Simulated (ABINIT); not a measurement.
Worked example: self-consistent single point of ZrO2 (Fm-3m, 3 atoms in the cell) in ABINIT.

Method of the run: PBEsol, norm-conserving pseudopotentials (PseudoDojo nc-sr-04 PBEsol standard) (plane waves; ABINIT).

```
ZrO2
1.0
    0.00000     2.57478     2.57478
    2.57478     0.00000     2.57478
    2.57478     2.57478     0.00000
Zr O
1 2
Direct
  0.00000   0.00000   0.00000
  0.25000   0.25000   0.25000
  0.75000   0.75000   0.75000
```

Reference input (self-consistent single point, DFT, PBE, plane waves, norm-conserving pseudopotentials (PseudoDojo nc-sr-05 PBE standard)): pseudos = [Zr.upf, O.upf]; ecut = 42 Ha; occopt = 3; tsmear = 0.00183747 Ha; ngkpt = 6 6 6; nshiftk = 1; shiftk = 0 0 0; potentials = PseudoDojo nc-sr-05 PBE standard; nband = 17; kptopt = 1; nstep = 60; tolvrs = 1e-10. This run's input differs from it in these lines:

```diff
@@ -1,2 +1,2 @@
-# ZrO2, PseudoDojo nc-sr-05 PBE standard
+# ZrO2, PseudoDojo nc-sr-04 PBEsol standard
 pp_dirpath "./"
```

Its files differ too (potentials: PseudoDojo nc-sr-05 PBE standard → PseudoDojo nc-sr-04 PBEsol standard).

The program printed (abridged):

```
--- !BeginCycle
solver: {iscf: 7, nstep: 60, nline: 4, wfoptalg: 0, }
tolerances: {tolvrs: 1.00E-10, }
...

     iter   Etot(hartree)      deltaE(h)  residm     vres2
 ETOT  1  -83.438323638415    -8.344E+01 1.365E-01 1.980E+03
 ETOT  2  -82.804219584527     6.341E-01 7.677E-02 5.485E+03
 ETOT  3  -83.769046170534    -9.648E-01 1.060E-02 1.162E+02
 ETOT  4  -83.779603967437    -1.056E-02 2.468E-03 4.332E+01
 ETOT  5  -83.783161343687    -3.557E-03 1.735E-03 7.976E+00
   [... 3 lines left out ...]
 ETOT  9  -83.784728612499    -1.950E-07 8.241E-04 3.691E-05
 ETOT 10  -83.784728619138    -6.638E-09 5.227E-04 3.045E-07
 ETOT 11  -83.784728619186    -4.813E-11 3.060E-04 2.912E-09
 ETOT 12  -83.784728619184     2.132E-12 2.666E-04 1.180E-11
 At SCF step   12       vres2   =  1.18E-11 < tolvrs=  1.00E-10 =>converged.

 Cartesian components of stress tensor (hartree/bohr^3)
  sigma(1 1)=  4.01208724E-04  sigma(3 2)=  0.00000000E+00
  sigma(2 2)=  4.01208724E-04  sigma(3 1)=  0.00000000E+00
  sigma(3 3)=  4.01208724E-04  sigma(2 1)=  0.00000000E+00

 ----iterations are completed or convergence reached----

 reduced coordinates (array xred) for    3 atoms
       0.000000000000      0.000000000000      0.000000000000
       0.250000000000      0.250000000000      0.250000000000
       0.750000000000      0.750000000000      0.750000000000
 cartesian forces (eV/Angstrom) at end:
    1      0.00000000000000    -0.00000000000000    -0.00000000000000
    2     -0.00000000000000     0.00000000000000    -0.00000000000000
   [... lines left out ...]
 Fermi (or HOMO) energy (eV) =   9.37429   Average Vxc (eV)= -12.07249
   [... lines left out ...]
total_energy        : -8.37847286191835E+01
total_energy_eV     : -2.27989841206253E+03
band_energy         : -6.01331932245882E+00
...

-Cartesian components of stress tensor (GPa)         [Pressure= -1.1804E+01 GPa]
- sigma(1 1)=  1.18039662E+01  sigma(3 2)=  0.00000000E+00
- sigma(2 2)=  1.18039662E+01  sigma(3 1)=  0.00000000E+00
- sigma(3 3)=  1.18039662E+01  sigma(2 1)=  0.00000000E+00

 Calculation completed.
```

The run converged in 12 iterations. Against the reference run the pressure goes from -4.84 to -11.80 GPa and the gap on the mesh goes from 3.268 to 3.200 eV.

The starting cell has typed, rounded lattice constants, without a prior relaxation at this level. Its lattice was rescaled by a random factor within 2.5 % of one. With a pressure of about -12 GPa the cell is away from its equilibrium volume at this level.

Cost on one core of a shared machine: roughly 40 s.
